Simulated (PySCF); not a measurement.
Isomers of C5H4. Isolated molecules, 0 K electronic values unless said otherwise. Strings in code marks are SMILES.

The HOMO from two functionals at the same geometries (PBE0-D3(BJ)/def2-TZVP), both in PySCF: PBE-D3(BJ)/def2-TZVP and PBE0-D3(BJ)/def2-TZVP. 

| species | PBE-D3(BJ)/def2-TZVP (eV) | PBE0-D3(BJ)/def2-TZVP (eV) |
|---|---|---|
| `C#CC1C=C1` | -6.06 | -7.21 |
| `C(#C)CC#C` | -6.57 | -7.78 |
| `C#CC1=CC1` | -5.94 | -6.98 |
| `C(C)#CC#C` | -6.07 | -7.16 |

Over these rows, drawn at random from the members with no instability flagged (it was tested for open shells, ions and some series alone), PBE minus PBE0-D3(BJ): mean +1.12 eV, from +1.03 eV to +1.21 eV.
